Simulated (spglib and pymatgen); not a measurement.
```
Ti3(SeS2)2
1.0
    3.46492     0.00000     0.00000
   -1.73246     3.00071     0.00000
    0.00000     0.00000    18.28123
Ti Se S
3 2 4
Direct
  0.66667   0.33333   0.00680
  0.66667   0.33333   0.33190
  0.66667   0.33333   0.67080
  0.33333   0.66667   0.58340
  0.33333   0.66667   0.91910
  0.00000   0.00000   0.08000
  0.00000   0.00000   0.40780
  0.00000   0.00000   0.74430
  0.33333   0.66667   0.25590
```

Question: Compute the reciprocal basis b1, b2, b3 (a_i·b_j = 2π δ_ij).

Answer: rows in 1/Å:
```
1.8134  1.0470  0.0000
0.0000  2.0939  0.0000
0.0000  0.0000  0.3437
```

Zone volume 1.305 Å⁻³.

Question: How many irreducible k-points remain of a Γ-centred 18×18×4 mesh, with time reversal?

Answer: 138 of 1296.

Structure: Materials Project mp-1217140, relaxed with DFT. Analysis: spglib and pymatgen, 0.01 Å.
